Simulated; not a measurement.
## Uncharged defects in NbN (rock salt)

Each row is a formation energy against the perfect crystal and the reservoirs in brackets; V_X is an empty X site, X_Y an X atom on a Y site, X_i an atom off the sites. Values in eV.

Plane-wave PAW calculations with the program, its default PAW set, cutoff 420 eV, 500 eV for r2SCAN. The structures are at rest with PBE, within the held lattices; other levels are single points on them. Neutral cells; Fermi-Dirac smearing of at most 0.10 eV in the solids, energies taken to zero width. The lattices are those relaxed with PBE, so at other levels the solids can be strained, which adds to the spread. Larger cells are relaxed from a start prepared with the learned potential CHGNet, on a coarser mesh till forces fall under 0.03 eV/Å, which some starts already meet. A dispersion term (D3(BJ), or D4 for r2SCAN) was computed beside these levels and is taken off wherever the name lacks it. The PAW files were made for PBE and serve at the other functionals too. Space groups of crystals are read within 0.01 Å. Static lattices, no vibrational contributions. No structure search was made; lower ones may exist. No Hubbard U is applied. Values are for these cell sizes. For some rows: the cell is small for its defects, so this is an ordered compound on the host's lattice rather than an isolated defect. The value holds for the reservoirs listed; other chemical potentials shift it. The ideal host is held by its symmetry; this phase can be unstable at 0 K, and cells of lower symmetry may take up part of its distortion. For some rows: mesh and cell size may move defect energies by 0.1 eV or more. For some rows a cell is symmetric and got no random move, so less symmetric positions weren't tried.

```json
[
 {"system": "4 V_Nb (64 sites; V_Nb amid 6 N; 3.1 Å apart; Nb (bcc)); NbN: no spin", "PBE": "0.64", "r2SCAN": "0.43", "PBEsol": "3.70", "RPBE": "-0.96", "LDA": "5.28"},
 {"system": "2 V_Nb (64 sites; V_Nb amid 6 N; 7.7 Å apart; Nb (bcc)); NbN: no spin", "PBE": "-0.81", "r2SCAN": "-1.02", "PBEsol": "0.80", "RPBE": "-1.63", "LDA": "1.63"},
 {"system": "2 V_N (64 sites; V_N amid 6 Nb; 7.7 Å apart; N2 (gas)); NbN: no spin", "PBE": "0.93", "r2SCAN": "0.78", "PBEsol": "2.21", "RPBE": "-0.01", "LDA": "[?]"},
 {"system": "V_N (16 sites; V_N amid 6 Nb; N2 (gas)); NbN: no spin", "PBE": "0.79", "r2SCAN": "0.79", "PBEsol": "1.40", "RPBE": "0.33", "LDA": "1.94"}
]
```

### Question
What belongs in the gaps?

### Answer

- 2 V_N (64 sites; V_N amid 6 Nb; 7.7 Å apart; N2 (gas)); NbN: no spin, LDA: 3.31
